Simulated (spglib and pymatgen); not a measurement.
**MgH$_{2}$O$_{2}$ in C2**

```cif
data_H4Mg2O4
_chemical_formula_sum 'Mg2 H4 O4'
_space_group_name_H-M_alt 'C2'
_space_group_IT_number 5
_space_group_name_Hall 'C 2y'
_cell_length_a 5.51537
_cell_length_b 3.17023
_cell_length_c 4.89032
_cell_angle_alpha 90.000
_cell_angle_beta 94.950
_cell_angle_gamma 90.000
loop_
_space_group_symop_operation_xyz
  'x, y, z'
  '-x, y, -z'
  'x+1/2, y+1/2, z'
  '-x+1/2, y+1/2, -z'
loop_
_atom_site_label
_atom_site_type_symbol
_atom_site_symmetry_multiplicity
_atom_site_Wyckoff_symbol
_atom_site_fract_x
_atom_site_fract_y
_atom_site_fract_z
_atom_site_occupancy
Mg1 Mg 2 a 0.00000 0.03048 0.00000 1
H1 H 4 c 0.30271 0.10972 0.59247 1
O1 O 4 c 0.18740 0.52874 0.21536 1
```

Question: How many optical modes are there at Γ, of which symmetry, and which show in IR and Raman spectra?

Answer: Point group 2, 5 atoms in the primitive cell, 15 modes. Γ = 7A + 8B. Acoustic: A + 2B. IR active: 6A + 6B. Raman active: 6A + 6B. Silent: none. (Labels as in phonopy's character tables, standard setting.)

Structure: Materials Project mp-626143, relaxed with DFT. (spglib and pymatgen; tolerance 0.01 Å.)
